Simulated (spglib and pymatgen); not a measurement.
Space group Pnma (No. 62); a = 10.6641 Å, b = 3.8813 Å, c = 10.5031 Å, α = 90.00°, β = 90.00°, γ = 90.00°

| atom | site | symmetry | x | y | z |
|---|---|---|---|---|---|
| Tb | 4c | .m. | 0.1920 | 0.7500 | 0.0043 |
| Tb | 4c | .m. | 0.4901 | 0.2500 | 0.1869 |
| S | 4c | .m. | 0.2277 | 0.2500 | 0.1960 |
| S | 4c | .m. | 0.1191 | 0.7500 | 0.4446 |
| S | 4c | .m. | 0.0459 | 0.2500 | 0.8733 |

Q: Generate every atomic position in the conventional cell.

A: 20 atoms, in fractional coordinates:

```json
[
 {"atom": "Tb", "x": "0.1920", "y": "0.7500", "z": "0.0043"},
 {"atom": "Tb", "x": "0.3080", "y": "0.2500", "z": "0.5043"},
 {"atom": "Tb", "x": "0.6920", "y": "0.7500", "z": "0.4957"},
 {"atom": "Tb", "x": "0.8080", "y": "0.2500", "z": "0.9957"},
 {"atom": "Tb", "x": "0.0099", "y": "0.7500", "z": "0.6869"},
 {"atom": "Tb", "x": "0.4901", "y": "0.2500", "z": "0.1869"},
 {"atom": "Tb", "x": "0.5099", "y": "0.7500", "z": "0.8131"},
 {"atom": "Tb", "x": "0.9901", "y": "0.2500", "z": "0.3131"},
 {"atom": "S", "x": "0.2277", "y": "0.2500", "z": "0.1960"},
 {"atom": "S", "x": "0.2723", "y": "0.7500", "z": "0.6960"},
 {"atom": "S", "x": "0.7277", "y": "0.2500", "z": "0.3040"},
 {"atom": "S", "x": "0.7723", "y": "0.7500", "z": "0.8040"},
 {"atom": "S", "x": "0.1191", "y": "0.7500", "z": "0.4446"},
 {"atom": "S", "x": "0.3809", "y": "0.2500", "z": "0.9446"},
 {"atom": "S", "x": "0.6191", "y": "0.7500", "z": "0.0554"},
 {"atom": "S", "x": "0.8809", "y": "0.2500", "z": "0.5554"},
 {"atom": "S", "x": "0.0459", "y": "0.2500", "z": "0.8733"},
 {"atom": "S", "x": "0.4541", "y": "0.7500", "z": "0.3733"},
 {"atom": "S", "x": "0.5459", "y": "0.2500", "z": "0.6267"},
 {"atom": "S", "x": "0.9541", "y": "0.7500", "z": "0.1267"}
]
```

The structure is the DFT-relaxed one (GGA, GGA+U or r2SCAN) of Materials Project entry mp-9323. By spglib and pymatgen, symprec 0.01 Å.
